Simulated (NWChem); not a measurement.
```csv
,SMILES,formula,geometry optimised at
A,[CH3][InH][Cl],CH4ClIn,PBE0/def2-SVP
B,[CH3][Sb]([Cl])[Cl],CH3Cl2Sb,PBE0/def2-SVP
C,[CH3][In]([Cl])[Cl],CH3Cl2In,PBE0/def2-SVP
D,[CH3][La]([Cl])[Cl],CH3Cl2La,PBE0/def2-SVP
```

Question: Rank by vertical ionisation energy (ΔSCF), lowest first, as NWChem gives it at PBE0/def2-SVP; def2 core potentials past Kr.

Answer: D (8.87 eV), B (9.58 eV), A (9.86 eV), C (10.70 eV)
